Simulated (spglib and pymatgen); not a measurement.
Film: Cs2KMnF6, Fm-3m (No. 225), a = b = c = 9.2179 Å, α = β = γ = 90.00°.

Substrate: MgO, Fm-3m (No. 225), a = b = c = 4.1940 Å, α = β = γ = 90.00°; face (001).

### Question
Find a small coincidence cell for low-index faces of Cs2KMnF6 on MgO (001), and its misfit.

### Answer
One answer among several that fit: lattice matching after Zur and McGill, cells up to 250 Å², about 3 % in length and 1 % in angle, strain as put on the film; geometry alone, chemistry at the interface ignored.

```
film face  film meshes  substrate meshes  area (Å²)  side 1 (Å)  side 2 (Å)  angle (°)  strain 1 (%)  strain 2 (%)
---------  -----------  ----------------  ---------  ----------  ----------  ---------  ------------  ------------
(001)                1                 5       44.0        6.63        6.63       90.0          +1.7          +1.7
(110)             none                 –          –           –           –          –             –             –
(111)                6                25      219.9        6.63       33.16       90.0          +1.7          -2.1
(211)             none                 –          –           –           –          –             –             –
```

MgO: Structure: Materials Project mp-1265, relaxed with DFT.

Structure: Materials Project mp-561461, relaxed with DFT. By spglib and pymatgen, symprec 0.01 Å.
